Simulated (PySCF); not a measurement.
Gas-phase reaction: 2 AlH(CH3)2 → Al2H6 + C4H8 (isobutene)

Method: PySCF energies plus ideal-gas RRHO corrections (1 bar). † marks an energy on the PBE0/def2-TZVP geometry and frequencies; other levels use their own. CCSD(T) freezes the core. 6-31G* has spherical d functions here. All species are closed-shell singlets. AlH(CH3)2, Al2H6: computed as isolated molecules; such fragments, hydroxides, amides, oligomers or adducts are transient or little studied in the gas. CCSD(T) isn't extrapolated to the basis-set limit.

HF/def2-TZVP† gives ΔH°(298 K) = 76 kJ.

Problem. What do HF/6-31G*, CCSD(T)/def2-SVP†, BLYP/def2-TZVP† give?

Solution. HF/6-31G*: 78 kJ; CCSD(T)/def2-SVP†: 51 kJ; BLYP/def2-TZVP†: 94 kJ. For scale, ΔH°(298 K) is 76 kJ at this level, 99 kJ at ωB97M-V/def2-TZVP†, and runs from 51 to 111 kJ over the 18 levels computed.
